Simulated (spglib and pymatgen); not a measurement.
Space group I4₁md (No. 109); a = b = 5.5748 Å, c = 11.3463 Å, α = β = γ = 90.00°

```tsv
atom	site	symmetry	x	y	z
La	4a	2mm.	0.0000	0.0000	0.2485
La	4a	2mm.	0.0000	0.0000	0.7405
H	16c	1	0.2312	0.2510	0.1195
H	4a	2mm.	0.0000	0.0000	0.4890
```

In the conventional cell, repeated periodically, the La atom at (0.0000, 0.0000, 0.7405) of the first cell is removed; no atom relaxes.

Question: Give the symmetry of the changed crystal and its independent sites.

Answer: Orthorhombic, point group mm2 (order 4, from 8), Pearson symbol oP27. Geometry alone; nothing is said of energy. Sites in one of the equivalent settings:

Space group Pmm2 (No. 25); a = b = 5.5748 Å, c = 11.3463 Å, α = β = γ = 90.00°

| atom | site | symmetry | x | y | z |
|---|---|---|---|---|---|
| La | 1c | mm2 | 0.5000 | 0.0000 | 0.9985 |
| La | 1a | mm2 | 0.0000 | 0.0000 | 0.2485 |
| La | 1b | mm2 | 0.0000 | 0.5000 | 0.9905 |
| La | 1d | mm2 | 0.5000 | 0.5000 | 0.2405 |
| H | 4i | 1 | 0.2312 | 0.2511 | 0.1195 |
| H | 4i | 1 | 0.2490 | 0.2312 | 0.8695 |
| H | 1c | mm2 | 0.5000 | 0.0000 | 0.2390 |
| H | 1d | mm2 | 0.5000 | 0.5000 | 0.9890 |
| La | 1b | mm2 | 0.0000 | 0.5000 | 0.4985 |
| La | 1d | mm2 | 0.5000 | 0.5000 | 0.7485 |
| La | 1c | mm2 | 0.5000 | 0.0000 | 0.4905 |
| H | 4i | 1 | 0.2688 | 0.2490 | 0.6195 |
| H | 4i | 1 | 0.2510 | 0.2688 | 0.3695 |
| H | 1b | mm2 | 0.0000 | 0.5000 | 0.7390 |
| H | 1a | mm2 | 0.0000 | 0.0000 | 0.4890 |

The structure is the DFT-relaxed one (GGA, GGA+U or r2SCAN) of Materials Project entry mp-1103947. Analysis: spglib and pymatgen, 0.01 Å.
